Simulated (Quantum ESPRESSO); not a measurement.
Input and output of a self-consistent single point for KCl (I4mm, 2 atoms in the cell) (Quantum ESPRESSO).

Method: PBE, SSSP 1.1.2 efficiency (PBE) pseudopotentials (plane waves; Quantum ESPRESSO).

```xyz
2
Lattice="2.2172 -2.2172 3.1356 2.2172 2.2172 3.1356 -2.2172 -2.2172 3.1356" Properties=species:S:1:pos:R:3 pbc="T T T"
K      0.0354    -0.0354     0.0000
Cl     0.0000    -4.4344     3.1356
```

Reference input (self-consistent single point, DFT, PBE, plane waves, SSSP 1.1.2 efficiency (PBE) pseudopotentials): ecutwfc = 50 Ry; ecutrho = 400 Ry; occupations = smearing; smearing = fd; degauss = 0.00147 Ry; potentials = {K: K.pbe-spn-kjpaw_psl.1.0.0.UPF, Cl: cl_pbe_v1.4.uspp.F.UPF}; K_POINTS = automatic 3 3 3 0 0 0; conv_thr = 1e-10 Ry. This run's input differs from it in these lines:

```diff
@@ -30,3 +30,3 @@
 K_POINTS {automatic}
-3 3 3  0 0 0
+10 10 10  0 0 0
```

Output, abridged:

```
     Self-consistent Calculation

     iteration #  1     ecut=    50.00 Ry     beta= 0.70

     Threshold (ethr) on eigenvalues was too large:
     Diagonalizing with lowered threshold

     negative rho (up, down):  1.547E-02 0.000E+00

     total energy              =    -146.56595741 Ry
     estimated scf accuracy    <       0.07146408 Ry

     iteration #  2     ecut=    50.00 Ry     beta= 0.70

     negative rho (up, down):  1.476E-02 0.000E+00

     total energy              =    -146.58672815 Ry
     estimated scf accuracy    <       0.01999918 Ry

     iteration #  3     ecut=    50.00 Ry     beta= 0.70

     negative rho (up, down):  1.450E-02 0.000E+00

     total energy              =    -146.59079837 Ry
     estimated scf accuracy    <       0.00033656 Ry

   [... 4 blocks of this kind left out ...]

     iteration #  8     ecut=    50.00 Ry     beta= 0.70

     negative rho (up, down):  1.458E-02 0.000E+00

     total energy              =    -146.59087286 Ry
     estimated scf accuracy    <          5.2E-10 Ry

     iteration #  9     ecut=    50.00 Ry     beta= 0.70

     negative rho (up, down):  1.458E-02 0.000E+00
     End of self-consistent calculation

     Number of k-points >= 100: set verbosity='high' to print the bands.

     the Fermi energy is     2.2464 ev

!    total energy              =    -146.59087286 Ry
     estimated scf accuracy    <          2.6E-11 Ry
     smearing contrib. (-TS)   =       0.00000000 Ry
     internal energy E=F+TS    =    -146.59087286 Ry

     convergence has been achieved in   9 iterations

     negative rho (up, down):  1.458E-02 0.000E+00

     Forces acting on atoms (cartesian axes, Ry/au):

     atom    1 type  1   force =    -0.00192694    0.00192694    0.00000000
     atom    2 type  2   force =     0.00192694   -0.00192694    0.00000000

     Total force =     0.003854     Total SCF correction =     0.000003

     negative rho (up, down):  1.458E-02 0.000E+00
          total   stress  (Ry/bohr**3)                   (kbar)     P=        8.72
   0.00006006  -0.00000233   0.00000000            8.84       -0.34        0.00
  -0.00000233   0.00006006   0.00000000           -0.34        8.84        0.00
  -0.00000000   0.00000000   0.00005773           -0.00        0.00        8.49

   JOB DONE.
```

The run converged in 9 iterations. Against the reference run the free energy goes down by 1.6 meV/atom, the pressure hardly changes (0.89 to 0.87 GPa), the largest force stays at 0.070 eV/Å and the gap on the mesh hardly changes (5.224 to 5.226 eV). The full log also holds: “c_bands:  1 eigenvalues not converged”. The full log also holds: “c_bands:  2 eigenvalues not converged”.

The starting cell has typed, rounded lattice constants, without a prior relaxation at this level. Its lattice was rescaled by up to half a per cent. One atom was moved a little off its site on purpose.

Cost on one core of a shared machine: roughly 90 s.
